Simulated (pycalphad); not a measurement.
All values are pycalphad results on the COST 507 light-alloy database (1999) (1 atm), not direct measurements. The data set is of 1999 and partly superseded. Amounts are mole fractions of atoms. Kinetics are ignored, which matters at the lower temperatures.

**Question.** Give the equilibrium state of Mn-3.803Al (wt.%) at 427 °C.

**Answer.** α-Mn, fraction 0.706, with 3.3 Al wt.%; β-Mn, fraction 0.294, with 5.1 Al wt.%.
